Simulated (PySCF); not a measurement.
Gas-phase reaction: 3 MgH₂ + 2 C₃H₆ (cyclic) ⇌ 3 Mg + 6 CH₃

Computed with PySCF and rigid-rotor harmonic-oscillator thermochemistry at 1 bar. † marks an energy on the PBE0/def2-TZVP geometry and frequencies; other levels use their own. CCSD(T) freezes the core. 6-31G* has spherical d functions here. Open shells (unrestricted): CH₃ (multiplicity 2); the rest are closed-shell singlets. B3LYP is the form with VWN-RPA correlation. For Mg the outer core is correlated in a valence basis, which is rough. MgH₂: computed as isolated molecules; such fragments, hydroxides, amides, oligomers or adducts are transient or little studied in the gas. CCSD(T) isn't extrapolated to the basis-set limit; its ΔH°(298 K) is 683.9 kJ in def2-SVP and 689.8 kJ in def2-TZVPP. The harmonic model lacks anharmonicity and excited electronic states, which grow with temperature; levels with a mode under 35 cm⁻¹ are left out.

```tsv
level	ΔE electronic, kJ	ΔH°(298 K), kJ	ΔS°(298 K), J/K	ΔG°(1200 K), kJ
B3LYP/6-31G*	696	692	562	7
CCSD(T)/def2-SVP†	688	684	557	6
PBE/def2-TZVP†	744	740	557	62
r2SCAN/def2-TZVP†	688	684	557	6
ωB97M-V/def2-TZVP†	753	748	557	70
```
ΔH° is lowest at r2SCAN/def2-TZVP† and highest at ωB97M-V/def2-TZVP†. No reference value is set beside these.
